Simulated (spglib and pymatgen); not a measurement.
```cif
data_Al8Ge4W6
_chemical_formula_sum 'Al8 Ge4 W6'
_space_group_name_H-M_alt 'C2'
_space_group_IT_number 5
_space_group_name_Hall 'C 2y'
_cell_length_a 4.82302
_cell_length_b 8.35938
_cell_length_c 6.69111
_cell_angle_alpha 90.000
_cell_angle_beta 90.197
_cell_angle_gamma 90.000
loop_
_atom_site_label
_atom_site_type_symbol
_atom_site_symmetry_multiplicity
_atom_site_Wyckoff_symbol
_atom_site_fract_x
_atom_site_fract_y
_atom_site_fract_z
_atom_site_occupancy
Al1 Al 2 b 0.50000 0.65216 0.50000 1
Al2 Al 4 c 0.73630 0.08776 0.16937 1
Al3 Al 2 b 0.50000 0.31944 0.50000 1
Ge1 Ge 4 c 0.22866 0.92564 0.17055 1
W1 W 4 c 0.22632 0.25803 0.15900 1
W2 W 2 b 0.50000 0.98593 0.50000 1
```

Task: Decompose the zone-centre vibrations into irreducible representations and say which are IR or Raman active.

Result: Point group 2, 9 atoms in the primitive cell, 27 modes. Γ = 12A + 15B. Acoustic: A + 2B. IR active: 11A + 13B. Raman active: 11A + 13B. Silent: none. (Labels as in phonopy's character tables, standard setting.)

The structure is the DFT-relaxed one (GGA, GGA+U or r2SCAN) of Materials Project entry mp-1228701. By spglib and pymatgen, symprec 0.01 Å.
